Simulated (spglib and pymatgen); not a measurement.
Simulated powder pattern, Cu Kα, λ = 1.54184 Å (kinematic, ideal powder, no thermal factors, no anomalous dispersion; the 14 strongest lines at most, above 1 %, up to 2θ = 90°):

```json
[
 {"2θ (°)": "15.74", "I/Imax (%)": "49"},
 {"2θ (°)": "17.76", "I/Imax (%)": "68"},
 {"2θ (°)": "19.41", "I/Imax (%)": "54"},
 {"2θ (°)": "20.26", "I/Imax (%)": "49"},
 {"2θ (°)": "25.41", "I/Imax (%)": "56"},
 {"2θ (°)": "28.36", "I/Imax (%)": "39"},
 {"2θ (°)": "29.55", "I/Imax (%)": "43"},
 {"2θ (°)": "31.47", "I/Imax (%)": "54"},
 {"2θ (°)": "31.53", "I/Imax (%)": "73"},
 {"2θ (°)": "31.78", "I/Imax (%)": "100"},
 {"2θ (°)": "32.61", "I/Imax (%)": "62"},
 {"2θ (°)": "36.25", "I/Imax (%)": "67"},
 {"2θ (°)": "36.47", "I/Imax (%)": "51"},
 {"2θ (°)": "37.21", "I/Imax (%)": "62"}
]
```

### Question
Pick the candidate that matches the pattern.
(A) Cs2Ti4O9, C2/m (No. 12), a = 20.3480 Å, b = 3.8276 Å, c = 12.1009 Å, α = γ = 90.00°, β = 107.10°
(B) Ti(AlCl4)2, C2/c (No. 15), a = 17.8776 Å, b = 8.0524 Å, c = 11.8605 Å, α = γ = 90.00°, β = 128.78°
(C) Cs4PbCl6, R-3c, hexagonal axes (No. 167), a = b = 13.2513 Å, c = 16.7469 Å, α = β = 90.00°, γ = 120.00°
(D) CsTi2Cl7, P2₁/m (No. 11), a = 6.4913 Å, b = 11.3702 Å, c = 7.3782 Å, α = γ = 90.00°, β = 92.89°

### Answer
D, CsTi2Cl7, P2₁/m (No. 11), a = 6.4913 Å, b = 11.3702 Å, c = 7.3782 Å, α = γ = 90.00°, β = 92.89°

Other candidates: Cs2Ti4O9, DFT-relaxed, Materials Project mp-1213715; Ti(AlCl4)2, DFT-relaxed, Materials Project mp-574112; Cs4PbCl6, DFT-relaxed, Materials Project mp-1190733.

Structure: Materials Project mp-505663, relaxed with DFT. (spglib and pymatgen; tolerance 0.01 Å.)
